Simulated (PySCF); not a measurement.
Gas-phase reaction: 3 i-Si₄H₁₀ → 4 c-Si₃H₆ + 3 H₂

Computed with PySCF and rigid-rotor harmonic-oscillator thermochemistry at 1 bar. † marks an energy on the PBE0/def2-TZVP geometry and frequencies; other levels use their own. MP2 freezes the core. All species are closed-shell singlets. c-Si₃H₆: computed as isolated molecules; such fragments, hydroxides, amides, oligomers or adducts are transient or little studied in the gas. MP2 isn't extrapolated to the basis-set limit.

MP2/def2-SVP† gives ΔH°(298 K) = 654 kJ.

Task: What do PBE/def2-SVP, HF/def2-TZVP†, PBE0/def2-TZVP give?

Result: PBE/def2-SVP: 571 kJ; HF/def2-TZVP†: 716 kJ; PBE0/def2-TZVP: 582 kJ. For scale, ΔH°(298 K) is 654 kJ at this level, 626 kJ at ωB97M-V/def2-TZVP†, and runs from 536 to 732 kJ over the 17 levels computed.
